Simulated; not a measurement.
Cl$_{3}$Sm, charge +1, singlet, geometry from GFN2-xTB of the parent state (such geometries of metal compounds can be far from the true shape) (a state made from the parent by changing its charge) (core potentials on Sm); HF/def2-SVP.

Input for the program:
Input for the program:
```yaml
crystal:
  periodic: [false, false, false]
  atoms:
    - {symbol: Sm, position_ang: [0.43281855, 0.21389868, 0.08048489]}
    - {symbol: Cl, position_ang: [-1.76748180, -0.74749701, -0.36908145]}
    - {symbol: Cl, position_ang: [-1.13955784, 1.84001456, -0.98267266]}
    - {symbol: Cl, position_ang: [1.32852493, -1.87261862, 1.05822096]}
basis:
  gaussian:
    orbitals: def2-SVP
hamiltonian:
  xc: hf
total_charge: 1
```

The log (banner, timings and long lists left out):

```
Functional definition: HF
basis functions trapped inside cores are left out: 1
1141 factors; integrals over basis functions are off by at most 6.9e-4 eV
mean field evaluation 1: about -55307.1588 eV, gradient 1.3e2 eV
mean field evaluation 2: about -55307.4971 eV, gradient 1.4e2 eV
mean field evaluation 4: about -55331.4854 eV, gradient 1.6e1 eV
mean field evaluation 8: about -55332.9693 eV, gradient 3.7e0 eV
mean field evaluation 16: about -55333.5325 eV, gradient 2.4e0 eV
mean field evaluation 32: about -55336.8455 eV, gradient 3.2e-5 eV
mean field evaluation 64: about -55336.8379 eV, gradient 2.5e-2 eV
mean field evaluation 96: about -55336.7183 eV, gradient 1.2e0 eV
mean field evaluation 128: about -55336.5547 eV, gradient 8.0e-1 eV
mean field evaluation 160: about -55336.2409 eV, gradient 1.1e0 eV
mean field evaluation 192: about -55332.2203 eV, gradient 2.7e1 eV
mean field evaluation 224: about -55334.9627 eV, gradient 1.6e0 eV
mean field evaluation 256: about -55335.0478 eV, gradient 1.8e0 eV
mean field evaluation 288: about -55335.8545 eV, gradient 4.4e0 eV
mean field evaluation 320: about -55334.9383 eV, gradient 2.0e0 eV
mean field evaluation 352: about -55332.4611 eV, gradient 4.1e0 eV
mean field evaluation 384: about -55333.3019 eV, gradient 1.3e1 eV
mean field evaluation 416: about -55332.1164 eV, gradient 6.4e0 eV
mean field evaluation 448: about -55331.3673 eV, gradient 2.1e1 eV
mean field evaluation 480: about -55336.5707 eV, gradient 3.4e-1 eV
mean field evaluation 512: about -55310.2416 eV, gradient 1.3e2 eV
mean field evaluation 544: about -55324.6817 eV, gradient 2.5e1 eV
mean field evaluation 576: about -55336.8186 eV, gradient 1.2e-2 eV
mean field evaluation 608: about -55287.2847 eV, gradient 7.4e1 eV
mean field -55336.84550102 eV, -2033.5915635015 hartree, gradient 6.1e-6 eV, S^2 0.000000; 4 other end points of the search recorded, 0 dependent functions left out
reference -55336.84550102 eV, -2033.5915635015 hartree; 42, 42 occupied and 89, 89 virtual orbitals, 1141 factors
Total energy: -55336.84550102 eV, -2033.5915635015 hartree
```
